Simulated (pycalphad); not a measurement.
Effect of Mg content in Al-Mg-Mn

CALPHAD calculation (pycalphad, COST 507 light-alloy database (1999)), 1 atm. The data set is of 1999 and partly superseded. Phase fractions are per mole of atoms. Diffusion is slow at the low end, where real alloys seldom reach equilibrium.

```
alloy                      liquidus (K)  first solid  solidus (K)                       phases at 450 K
-------------------------  ------------  -----------  -----------  ------------------------------------
Al-2.929Mg-3.511Mn (wt.%)           973        AL4MN          878  fcc 0.86, AL6MN 0.12, ALMG_BETA 0.02
Al-5.877Mg-3.522Mn (wt.%)           988        AL4MN          824  fcc 0.77, AL6MN 0.12, ALMG_BETA 0.11
Al-8.844Mg-3.534Mn (wt.%)          1001        AL4MN          777  fcc 0.68, ALMG_BETA 0.20, AL6MN 0.12
Al-11.83Mg-3.545Mn (wt.%)           [?]        AL4MN          [?]                                   [?]
Al-23.97Mg-3.592Mn (wt.%)          1044        AL4MN          724  ALMG_BETA 0.66, fcc 0.22, AL6MN 0.12
```

Question: What belongs in the gaps?

Answer: 
- Al-11.83Mg-3.545Mn (wt.%), liquidus (K): 1013
- Al-11.83Mg-3.545Mn (wt.%), solidus (K): 741
- Al-11.83Mg-3.545Mn (wt.%), phases at 450 K: fcc 0.58, ALMG_BETA 0.29, AL6MN 0.12

Database names, with the compositions (at.%) that they take in these runs: AL4MN: Al 80 Mn 20; AL6MN: Al 86 Mn 14; ALMG_BETA: Al 61 Mg 39.
